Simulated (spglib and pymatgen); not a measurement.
```cif
data_Cd2S2Se8Zn8
_chemical_formula_sum 'Zn8 Cd2 Se8 S2'
_space_group_name_H-M_alt 'Imm2'
_space_group_IT_number 44
_space_group_name_Hall 'I 2 -2'
_cell_length_a 4.09087
_cell_length_b 20.38594
_cell_length_c 5.79148
_cell_angle_alpha 90.000
_cell_angle_beta 90.000
_cell_angle_gamma 90.000
loop_
_space_group_symop_operation_xyz
  'x, y, z'
  '-x, -y, z'
  '-x, y, z'
  'x, -y, z'
  'x+1/2, y+1/2, z+1/2'
  '-x+1/2, -y+1/2, z+1/2'
  '-x+1/2, y+1/2, z+1/2'
  'x+1/2, -y+1/2, z+1/2'
loop_
_atom_site_label
_atom_site_type_symbol
_atom_site_symmetry_multiplicity
_atom_site_Wyckoff_symbol
_atom_site_fract_x
_atom_site_fract_y
_atom_site_fract_z
_atom_site_occupancy
Zn1 Zn 4 d 0.50000 0.09871 0.49372 1
Zn2 Zn 4 d 0.00000 0.20141 0.00028 1
Cd1 Cd 2 a 0.00000 0.00000 0.01189 1
Se1 Se 4 d 0.00000 0.10456 0.73839 1
Se2 Se 4 d 0.50000 0.19897 0.24649 1
S1 S 2 b 0.50000 0.00000 0.28036 1
```

Question: Do the factor-group analysis of the Γ-point phonons.

Answer: Point group mm2, 10 atoms in the primitive cell, 30 modes. Γ = 10A1 + 4A2 + 6B1 + 10B2. Acoustic: A1 + B1 + B2. IR active: 9A1 + 5B1 + 9B2. Raman active: 9A1 + 4A2 + 5B1 + 9B2. Silent: none. (Labels as in phonopy's character tables, standard setting.)

Structure: Materials Project mp-1215630, relaxed with DFT. (spglib and pymatgen; tolerance 0.01 Å.)
